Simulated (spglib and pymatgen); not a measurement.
Total pair distribution g(r) of the ideal crystal, all pairs weighted alike, broadened by a Gaussian of σ = 0.08 Å:

```csv
r (Å),g(r)
1.3,0.00
1.4,0.01
1.5,0.25
1.6,2.06
1.7,5.16
1.8,3.52
1.9,0.57
2.0,0.02
2.1,0.00
2.2,0.00
2.3,0.08
2.4,0.43
2.5,0.50
2.6,0.12
2.7,0.01
2.8,0.05
2.9,0.81
3.0,3.32
3.1,4.44
3.2,2.47
3.3,0.42
3.4,0.02
3.5,0.00
3.6,0.00
3.7,0.00
3.8,0.00
3.9,0.07
4.0,0.83
4.1,2.15
4.2,1.31
4.3,1.04
4.4,2.84
4.5,2.53
4.6,0.63
4.7,0.28
4.8,0.59
4.9,0.30
5.0,0.16
5.1,1.10
5.2,2.01
5.3,0.81
5.4,0.49
5.5,0.91
5.6,0.58
5.7,1.39
5.8,2.87
5.9,1.74
6.0,0.88
```

Question: Which structure gives this pair distribution?
(A) YbS, Fm-3m (No. 225), a = b = c = 5.6638 Å, α = β = γ = 90.00°
(B) YbB12, Fm-3m (No. 225), a = b = c = 7.5006 Å, α = β = γ = 90.00°
(C) YbB6, Pm-3m (No. 221), a = b = c = 4.1284 Å, α = β = γ = 90.00°
(D) YbB2, P6/mmm (No. 191), a = b = 3.1972 Å, c = 4.0353 Å, α = β = 90.00°, γ = 120.00°

Answer: C, YbB6, Pm-3m (No. 221), a = b = c = 4.1284 Å, α = β = γ = 90.00°

Other candidates: YbB12, DFT-relaxed, Materials Project mp-1103888; YbS, DFT-relaxed, Materials Project mp-1820; YbB2, DFT-relaxed, Materials Project mp-10145.

Coordinates from mp-419 of the Materials Project (computed, not measured). Analysis: spglib and pymatgen, 0.01 Å.
